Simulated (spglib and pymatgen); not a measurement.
The cell below is in an arbitrary setting: basis, origin, orientation and order of atoms are not standard.

```xyz
9
Lattice="5.0895 5.0367 -0.8888 -6.4354 -4.3954 -4.6276 -3.8682 -2.0829 7.3576" Properties=species:S:1:pos:R:3 pbc="T T T"
Cl    -4.5054    -2.5764    -3.9646
Cl     0.1566     1.3709     4.5943
Fe    -4.7814    -1.3235     1.2354
H     -2.9830    -1.1756    -0.8811
H     -5.3889    -2.4711     3.6951
H     -2.8280    -0.8172     4.2922
H     -1.3658    -0.0298     1.5109
O     -1.8530     0.2533    -4.3345
O     -3.8416    -0.8175    -0.5522
```

What is the symmetry of this crystal? Give space group, standard cell and sites.

Monoclinic, point group 2/m, Pearson symbol mS18; the primitive cell holds 9 atoms. Sites, in one of the equivalent choices of origin:

Space group C2/m (No. 12); a = 7.5618 Å, b = 8.5694 Å, c = 3.7211 Å, α = 90.00°, β = 101.40°, γ = 90.00°

```
atom  site  symmetry       x       y       z
----  ----  --------  ------  ------  ------
Fe      2a       2/m  0.0000  0.0000  0.0000
H       8j         1  0.0878  0.3110  0.1586
Cl      4i         m  0.2362  0.0000  0.5795
O       4g         2  0.0000  0.2430  0.0000
```

Structure: Materials Project mp-23880, relaxed with DFT. (spglib and pymatgen; tolerance 0.01 Å.)
